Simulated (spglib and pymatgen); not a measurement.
## HfMn: one structure

An unreduced description of a crystal follows.

```yaml
crystal:
  lattice:
    - [11.62750, 0.00000, 0.00000]
    - [5.81375, 11.62750, 5.81375]
    - [0.00000, 5.81375, 5.81375]
  atoms:
    - { symbol: Hf, position: [0.48624, 0.25542, 0.50049] }
    - { symbol: Hf, position: [0.73624, 0.25542, 0.60501] }
    - { symbol: Hf, position: [0.73624, 0.25542, 0.00049] }
    - { symbol: Hf, position: [0.73624, 0.85994, 0.39597] }
    - { symbol: Hf, position: [0.48624, 0.85994, 0.89597] }
    - { symbol: Hf, position: [0.13172, 0.85994, 0.39597] }
    - { symbol: Hf, position: [0.88172, 0.46446, 0.29145] }
    - { symbol: Hf, position: [0.13172, 0.46446, 0.79145] }
    - { symbol: Hf, position: [0.13172, 0.46446, 0.18693] }
    - { symbol: Hf, position: [0.88172, 0.46446, 0.68693] }
    - { symbol: Hf, position: [0.88172, 0.85994, 0.89597] }
    - { symbol: Hf, position: [0.48624, 0.25542, 0.10501] }
    - { symbol: Mn, position: [0.30898, 0.35994, 0.64597] }
    - { symbol: Mn, position: [0.51119, 0.85994, 0.55039] }
    - { symbol: Mn, position: [0.80898, 0.35994, 0.14597] }
    - { symbol: Mn, position: [0.10677, 0.85994, 0.05039] }
    - { symbol: Mn, position: [0.10677, 0.16878, 0.43271] }
    - { symbol: Mn, position: [0.30898, 0.85994, 0.64597] }
    - { symbol: Mn, position: [0.51119, 0.55110, 0.85923] }
    - { symbol: Mn, position: [0.20235, 0.16878, 0.93271] }
    - { symbol: Mn, position: [0.51119, 0.85994, 0.24155] }
    - { symbol: Mn, position: [0.30898, 0.85994, 0.14597] }
    - { symbol: Mn, position: [0.10677, 0.85994, 0.74155] }
    - { symbol: Mn, position: [0.41561, 0.55110, 0.35923] }
```

Reduce this cell to its standard setting and name the space group.

Cubic, point group m-3m, Pearson symbol cF96; the primitive cell holds 24 atoms. Sites, in one of the equivalent choices of origin:

Space group Fd-3m, origin choice 1 (No. 227); a = b = c = 11.627 Å, α = β = γ = 90.00°

```tsv
atom	site	symmetry	x	y	z
Hf	48f	2.mm	0.0000	0.0000	0.1977
Mn	16d	.-3m	0.6250	0.6250	0.6250
Mn	32e	.3m	0.4228	0.4228	0.4228
```

Structure: Materials Project mp-1191460, relaxed with DFT. Worked out with spglib and pymatgen to 0.01 Å.
